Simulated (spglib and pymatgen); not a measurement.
## ErZn12 in I4/mmm

Space group I4/mmm (No. 139); a = 8.760 Å, b = 8.760 Å, c = 5.080 Å, α = 90.00°, β = 90.00°, γ = 90.00°

| atom | site | symmetry | x | y | z |
|---|---|---|---|---|---|
| Er | 2a | 4/mmm | 0.0000 | 0.0000 | 0.0000 |
| Zn | 8j | m2m. | 0.0000 | 0.2158 | 0.5000 |
| Zn | 8f | ..2/m | 0.2500 | 0.2500 | 0.2500 |
| Zn | 8i | m2m. | 0.0000 | 0.3536 | 0.0000 |

Q: Expand the sites to the full conventional cell.

A: 26 atoms, in fractional coordinates:

| atom | x | y | z |
|---|---|---|---|
| Er | 0.0000 | 0.0000 | 0.0000 |
| Er | 0.5000 | 0.5000 | 0.5000 |
| Zn | 0.0000 | 0.2158 | 0.5000 |
| Zn | 0.0000 | 0.7842 | 0.5000 |
| Zn | 0.2158 | 0.0000 | 0.5000 |
| Zn | 0.2842 | 0.5000 | 0.0000 |
| Zn | 0.5000 | 0.2842 | 0.0000 |
| Zn | 0.5000 | 0.7158 | 0.0000 |
| Zn | 0.7158 | 0.5000 | 0.0000 |
| Zn | 0.7842 | 0.0000 | 0.5000 |
| Zn | 0.2500 | 0.2500 | 0.2500 |
| Zn | 0.2500 | 0.2500 | 0.7500 |
| Zn | 0.2500 | 0.7500 | 0.2500 |
| Zn | 0.2500 | 0.7500 | 0.7500 |
| Zn | 0.7500 | 0.2500 | 0.2500 |
| Zn | 0.7500 | 0.2500 | 0.7500 |
| Zn | 0.7500 | 0.7500 | 0.2500 |
| Zn | 0.7500 | 0.7500 | 0.7500 |
| Zn | 0.0000 | 0.3536 | 0.0000 |
| Zn | 0.0000 | 0.6464 | 0.0000 |
| Zn | 0.1464 | 0.5000 | 0.5000 |
| Zn | 0.3536 | 0.0000 | 0.0000 |
| Zn | 0.5000 | 0.1464 | 0.5000 |
| Zn | 0.5000 | 0.8536 | 0.5000 |
| Zn | 0.6464 | 0.0000 | 0.0000 |
| Zn | 0.8536 | 0.5000 | 0.5000 |

Structure: Materials Project mp-30614, relaxed with DFT. (spglib and pymatgen; tolerance 0.01 Å.)
